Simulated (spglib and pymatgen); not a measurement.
**Rb₂NaNiF₆ structure problem**

```cif
data_F24Na4Ni4Rb8
_chemical_formula_sum 'Rb8 Na4 Ni4 F24'
_space_group_name_H-M_alt 'Fm-3m'
_space_group_IT_number 225
_space_group_name_Hall '-F 4 2 3'
_cell_length_a 8.51887
_cell_length_b 8.51887
_cell_length_c 8.51887
_cell_angle_alpha 90.000
_cell_angle_beta 90.000
_cell_angle_gamma 90.000
loop_
_atom_site_label
_atom_site_type_symbol
_atom_site_symmetry_multiplicity
_atom_site_Wyckoff_symbol
_atom_site_fract_x
_atom_site_fract_y
_atom_site_fract_z
_atom_site_occupancy
Rb1 Rb 8 c 0.25000 0.25000 0.25000 1
Na1 Na 4 b 0.50000 0.50000 0.50000 1
Ni1 Ni 4 a 0.00000 0.00000 0.00000 1
F1 F 24 e 0.00000 0.00000 0.22673 1
```

Q: List the strongest reflections for Cu Kα radiation (λ = 1.54184 Å).

A: Simulated powder pattern, Cu Kα, λ = 1.54184 Å (kinematic, ideal powder, no thermal factors, no anomalous dispersion; the 30 strongest lines at most, above 1 %, up to 2θ = 90°):

```csv
2θ (°),d (Å),I/Imax (%),hkl
18.04,4.918,16,(111)
20.85,4.259,3.5,(200)
29.66,3.012,100,(220)
34.93,2.569,3.2,(311)
36.54,2.459,29,(222)
42.44,2.130,50,(400)
47.75,1.905,2.7,(420)
52.63,1.739,38,(422)
56.10,1.639,3.4,(511)+(333)
61.58,1.506,28,(440)
64.74,1.440,2.2,(531)
65.77,1.420,1.8,(442)+(600)
69.83,1.347,18,(620)
73.78,1.284,7.6,(622)
77.65,1.230,8.6,(444)
80.52,1.193,1.6,(551)+(711)
85.25,1.138,21,(642)
```

Coordinates from mp-556353 of the Materials Project (computed, not measured). Analysis: spglib and pymatgen, 0.01 Å.
